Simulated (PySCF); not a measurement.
Gas-phase reaction: CH2NH + 2 C3H8 = (CH3)3N + C4H10 (n-butane)

Method: PySCF energies (xtb for GFN2) plus ideal-gas RRHO corrections (1 bar). S°(298 K) at PBE0/def2-TZVP differs from the NASA 1993 table for C4H10 (n-butane) (-9 J/mol/K); whether the harmonic model or the table's entry is off was not settled. † marks an energy on the PBE0/def2-TZVP geometry and frequencies; other levels use their own. MP2 freezes the core. 6-31G* has spherical d functions here. All species are closed-shell singlets. B3LYP is the form with VWN-RPA correlation. CH2NH: computed as isolated molecules; such fragments, hydroxides, amides, oligomers or adducts are transient or little studied in the gas. MP2 isn't extrapolated to the basis-set limit; its ΔH°(298 K) is -41.0 kJ in def2-SVP and -38.1 kJ in def2-TZVPP. The harmonic model lacks anharmonicity and excited electronic states, which grow with temperature; levels with a mode under 35 cm⁻¹ are left out. Internal rotation in C3H8, (CH3)3N, C4H10 (n-butane) is treated as a harmonic vibration of one conformer, which makes the entropy rough.

```csv
level,"ΔE electronic, kJ","ΔH°(298 K), kJ","ΔS°(298 K), J/K","ΔG°(1200 K), kJ"
B3LYP/def2-TZVP†,-21,-12,-176,194
BLYP/def2-TZVP†,-5,5,-176,211
GFN2-xTB,-138,-129,-173,73
HF/6-31G*,-32,-20,-178,189
MP2/def2-TZVPP†,-48,-38,-176,168
PBE/def2-SVP,-57,-48,-175,158
PBE0/def2-SVP†,-65,-56,-176,150
r2SCAN/def2-TZVP†,-46,-37,-176,169
ωB97X-V/def2-TZVP†,-52,-43,-176,163
```
ΔH° is lowest at GFN2-xTB and highest at BLYP/def2-TZVP†. No reference value is set beside these.
